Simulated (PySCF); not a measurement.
A series of substituents X on one scaffold: ethyl-X. Isolated molecules, 0 K electronic values unless said otherwise. One relaxed conformer stands for each flexible species; it need not be the lowest. Strings in code marks are SMILES.

The S1 excitation (TDA) from two functionals at the same geometries (B3LYP-D3(BJ)/def2-TZVP), both in PySCF: PBE-D3(BJ)/def2-TZVP and B3LYP-D3(BJ)/def2-TZVP. B3LYP has the VWN-RPA correlation part, as in Gaussian. Excitations are Tamm–Dancoff values on a coarser integration grid. The basis has no diffuse functions, so Rydberg states are missing or too high.

| species | PBE-D3(BJ)/def2-TZVP (eV) | B3LYP-D3(BJ)/def2-TZVP (eV) |
|---|---|---|
| X = H (`CC`) | 8.87 | 9.35 |
| X = ethyl (`CCCC` (C–C–C–C torsion 180°)) | 8.13 | 8.74 |
| X = isopropyl (`CCC(C)C` (C–C–C–C torsion 173°)) | 7.92 | 8.53 |
| X = chloro (`CCCl`) | 6.95 | 7.23 |
| X = bromo | 5.85 | 6.06 |
| X = amino (`CCN`) | 5.73 | 6.17 |
| X = carboxy (`CCC(=O)O` (C–C–C–O torsion 0°, O–C–O–H torsion 0°)) | 5.75 | 5.93 |
| X = boryl (`BCC`) | 5.29 | 5.70 |
| X = methylsulfinyl (`CC[S@](C)=O` (C–C–S–O torsion 44°)) | 5.38 | 5.84 |
| X = difluoromethyl (`FC(F)CC` (C–C–C–F torsion 179°)) | 8.27 | 9.16 |

Over these rows, drawn at random from the members with no instability flagged (it was tested for open shells, ions and some series alone), PBE minus B3LYP-D3(BJ): mean -0.46 eV, from -0.89 eV to -0.18 eV.
